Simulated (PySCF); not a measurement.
Gas-phase reaction: GeH2F2 + 2 GeH3 = 3 GeH2 + 2 HF

Energies from PySCF, thermal terms from the rigid-rotor harmonic-oscillator model, ideal gas at 1 bar. † marks an energy on the PBE0/def2-TZVP geometry and frequencies; other levels use their own. MP2 freezes the core. 6-31G* has spherical d functions here. Open shells (unrestricted): GeH3 (multiplicity 2); the rest are closed-shell singlets. B3LYP is the form with VWN-RPA correlation. Ge: all electrons, no relativistic terms. GeH2F2, GeH3, GeH2: computed as isolated molecules; such fragments, hydroxides, amides, oligomers or adducts are transient or little studied in the gas. MP2 isn't extrapolated to the basis-set limit; its ΔH°(298 K) is 418.5 kJ in def2-SVP and 395.9 kJ in def2-TZVPP. The harmonic model lacks anharmonicity and excited electronic states, which grow with temperature; levels with a mode under 35 cm⁻¹ are left out.

ΔH° and ΔS° at 298 K: B3LYP/6-31G* 379 kJ, 272 J/K; HF/6-31G* 431 kJ, 275 J/K; HF/def2-TZVP† 405 kJ, 272 J/K; MP2/def2-SVP† 418 kJ, 272 J/K.

### Question
With the heat capacities included, give log10 K (1 bar) at 500, 800, 1000, 1400, 1600 K from B3LYP/6-31G*, HF/6-31G*, HF/def2-TZVP†, MP2/def2-SVP†.

### Answer
```csv
T (K),B3LYP/6-31G*,HF/6-31G*,HF/def2-TZVP†,MP2/def2-SVP†
500,-25.2,-30.5,-28.1,-29.5
800,-10.4,-13.6,-12.2,-13.1
1000,-5.5,-8.0,-6.9,-7.6
1400,0.0,-1.7,-1.0,-1.5
1600,1.7,0.2,0.8,0.3
```
